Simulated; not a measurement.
# Unnamed-code run on RbLuO2 (P1, 4 atoms in the cell): self-consistent single point

Method: HSE06, default PAW files made with PBE (plane waves; the unnamed code).

The input file:

Input for the unnamed code:
```yaml
crystal:
  lattice:
    - [1.688485, 0.974847, 6.474313]
    - [-1.688485, 0.974847, 6.474313]
    - [0.000000, -1.949695, 6.474313]
  atoms:
    - { symbol: Rb, position: [-0.001958, -0.000462, -0.002172] }
    - { symbol: Lu, position: [0.506257, 0.506234, 0.492528] }
    - { symbol: O, position: [0.769278, 0.775662, 0.784195] }
    - { symbol: O, position: [0.226422, 0.218566, 0.225449] }
basis:
  ecutwfc: 420.0
kpoints:
  mp_grid: { grid: [4, 4, 4] }
hamiltonian:
  xc: hse06
  pseudopotentials: { kind: paw }
scf:
  occupations: { method: fermi_dirac, width: 0.01 }
output:
  forces: true
  eigenvalues: true
  stress: true
```

Log, with long lists cut:

```
WARN output.stress: scf.convergence.dr2_threshold = 1e-7 eV (the SCF's general default) is looser than the 4e-10 eV advised for a printed stress (1e-10 eV for …
WARN output.stress: scf.exx.energy_threshold = 1e-6 eV is looser than the 4e-8 eV advised for a stress under a hybrid functional (1e-8 eV for each atom of the …
WARN dft: RAYON_NUM_THREADS=1 ignored (pool sized by the plan → 1); use --threads N
basis.fft_grid_basis auto: the FFT boxes are laid along the combinations [[1, 0, -1], [0, 1, -1], [0, 0, 1]] of the cell's own vectors, 3.377, 3.377 and 6.762 …
Pseudopotentials: kind: paw
Pseudopotential: Rb, paw, valence charge 9
Pseudopotential: Lu, paw, valence charge 25
Pseudopotential: O, paw, valence charge 6
Crystal: 4 atoms, lattice volume = 63.941 Å³
Basis set: ecut = 420 eV, 1245 PW (Γ), FFT grids on a1−a3, a2−a3, a3, exchange–correlation on 48×48×96 points (8 copies of the dense FFT grid, shifted against one another)
Bands: 28, of which v1, the nominal top of the filled ones, is band 23 counted from 1 (22 counted from 0)
Symmetry: 1 space group operations
Space group: P1 (ITA 1), of the structure as read, at distance tolerance 4.0e-5 Å
k-points: 36 of 64 (time reversal used)
PAW frozen core: Rb, regenerated for the run's functional, and the local potential with it
PAW frozen core: Lu, regenerated for the run's functional, and the local potential with it
PAW frozen core: O, regenerated for the run's functional, and the local potential with it
Initial density: superposition of atomic densities (neutral atoms: chi_scale 0, normalization atom), corrected by the library's trained network
Initial wavefunctions: pseudopotential atomic-orbital guess
Eigensolver: davidson
Functional: x = pbe(κ = 0.804, μ = 0.2195149727645171), c = pbe(β = 0.06672455060314922), warm-up for x = pbe(κ = 0.804, μ = 0.2195149727645171) + 0.25 (exact − pbe) at short range (hse, ω = 0.20786987370883472 Å⁻¹), c = pbe(β = [...]
   [... inner SCF lines left out ...]
SCF 1 stopped early in 3 iterations: F = -19140.217094 eV  dr2 = 4.34e-5
Functional: x = pbe(κ = 0.804, μ = 0.2195149727645171) + 0.25 (exact − pbe) at short range (hse, ω = 0.20786987370883472 Å⁻¹), c = pbe(β = 0.06672455060314922); HSE06 as pw.x's `hse` composes it (authors' and Libxc's form: `xc: wpbeh`)
Exchange kernel: α = 0.2500, screened, ω = 0.2079 Å⁻¹, Wigner–Seitz truncation, v(0) = 1014.5858 eV·Å³, q-mesh 4×4×4, nearest image of the exchange supercell L = 13.51 Å, pair-density grid 18×18×32, without the augmentation charges, whose exchange [...]
SCF 2 stopped early in 8 iterations: F = -19142.270635 eV  dr2 = 7.72e-7
hybrid outer 1: dexx = +2.046e-2 eV, tail = 4.92e-4 eV
Exchange kernel: α = 0.2500, screened, ω = 0.2079 Å⁻¹, Wigner–Seitz truncation, v(0) = 1014.5858 eV·Å³, q-mesh 4×4×4, nearest image of the exchange supercell L = 13.51 Å, pair-density grid 18×18×32, without the augmentation charges, whose exchange [...]
SCF 3 converged in 6 iterations: F = -19142.269587 eV  dr2 = 5.00e-10
hybrid outer 2: dexx = +2.008e-6 eV, tail = 1.29e-7 eV, Δε = 8.27e-3 eV (about 3.36e-4 eV left of the loop's levels), ΔF = 6.62e-3 eV/Å (tail 1.47e-3)
Exchange kernel: α = 0.2500, screened, ω = 0.2079 Å⁻¹, Wigner–Seitz truncation, v(0) = 1014.5858 eV·Å³, q-mesh 4×4×4, nearest image of the exchange supercell L = 13.51 Å, pair-density grid 18×18×32, without the augmentation charges, whose exchange [...]
SCF 4 converged in 2 iterations: F = -19142.269587 eV  dr2 = 2.51e-10
hybrid outer 3: dexx = +1.069e-9 eV, tail = 6.62e-10 eV, Δε = 1.29e-4 eV (about 2.12e-5 eV left of the loop's levels), ΔF = 1.46e-4 eV/Å (tail 2.41e-4)
hybrid SCF converged: 3 outer / 16 inner (+3 warm-up), last move |dexx| = 1.07e-9 eV, tail = 6.62e-10 eV
Stability not checked (fock_operator)
Free energy (F): -19142.269587 eV
Frozen-core exchange: fock
Harris-Foulkes:  -19142.269587 eV  (|F-HF|=8.73e-11)
Internal energy: -19142.269587 eV  (E = F + TS)
E sigma→0 (E₀):  -19142.269587 eV
Fermi energy:    11.533102 eV
--- Per-component energies (eV) ---
  E_band       = -95.169260
  E_kinetic    = 967.227554
  E_local      = -9614.347475  (includes V_loc(G=0)·N_el)
  E_nonlocal   = 831.862820
  E_hartree    = 4078.244329
  E_xc         = -400.117900
  E_vxc        = -467.500260  (∫ρ·V_xc dr)
  E_exx        = -166.010915  (= α·E_x^exact, valence–valence)
  E_paw        = -10234.880566  (= ΣΔE_a)
  E_vpaw       = 363.115941  (= ΣTr[D̂ρ^β])
  E_aug_tail   = 0.004838  (compensation charges beyond the density's cutoff)
  E_ewald      = -4605.511301
  E_core_change = 1.259030  (= ΣΔE_core)
  E_smearing   = -0.000000  (= −TS)
  E_closure    = -0.000000  (closes the sum)
  Σ components = -19142.269587   (vs F -19142.269587, Δ=-3.64e-12)
--- Forces (eV/Å), atoms counted from 1 ---
  atom   1  Rb     0.00497913    -0.00639900     0.35180820
  atom   2  Lu     0.03527496    -0.26172518    -0.81500112
  atom   3  O      0.09071470     0.19590888    -0.24699758
  atom   4  O     -0.13096944     0.07221889     0.71020906
  max |Σ_I F_I| component: 1.86e-5 eV/Å
--- Stress (GPa, compression-positive) ---
        4.456884      -0.147170      -0.497794
       -0.147170       4.471509      -0.295079
       -0.497794      -0.295079       2.436785
  P = ⅓ Tr σ = 3.7884 GPa (37.884 kbar)
  The stress holds the Pulay correction. Without it, at fixed plane waves, as pw.x and ABINIT print it: P = 3.4685 GPa
--- Band table (eV; the first three rows and the last of 36) ---
  k-point 0: bands = ["-46.0244", "-18.6889", "-15.9317", "-15.2220", "-15.2176", "-8.7076", "-7.4982", "-1.3062", "-0.5412", "-0.5386", "5.3713", "5.3739", "5.4469", "5.5432", "5.5854", "5.5875", "5.6862", "5.8845", "6.7104", "6.7326", "8.9307", [...]
  k-point 1: bands = ["-46.0056", "-18.5090", "-15.8170", "-15.7183", "-15.3043", "-8.1708", "-7.6715", "-1.6910", "-1.2315", "-0.8005", "5.3428", "5.4316", "5.4407", "5.5170", "5.5607", "5.5802", "5.5930", "6.5218", "6.8323", "7.1355", "7.7382", [...]
  k-point 2: bands = ["-45.9867", "-18.3182", "-16.2283", "-15.6010", "-15.3855", "-8.3476", "-7.2094", "-2.6649", "-1.1511", "-1.0448", "5.3844", "5.4632", "5.5195", "5.5649", "5.6002", "5.6132", "5.6205", "5.8748", "7.1555", "7.2638", "7.8470", [...]
  k-point 35: bands = ["-46.0244", "-18.6945", "-15.9165", "-15.2220", "-15.2176", "-8.8242", "-7.3661", "-1.3652", "-0.5418", "-0.5393", "5.3661", "5.3686", "5.3708", "5.5424", "5.5853", "5.5874", "5.6862", "6.3927", "6.7484", "6.7739", "8.2532", [...]
```

The run converged, with 19 iterations in all over 4 SCF loops.

The starting cell comes from a database of computed structures (which also holds hypothetical and non-ambient phases and stackings), without a prior relaxation at this level. Its atoms were displaced at random from the sites of space group no. 166. Spin-orbit coupling is off. With a pressure of about 4 GPa the cell is away from its equilibrium volume at this level. The unnamed code's pressure includes its estimate of the finite-basis (Pulay) stress.

Cost on one core of a shared machine: roughly 3 min.
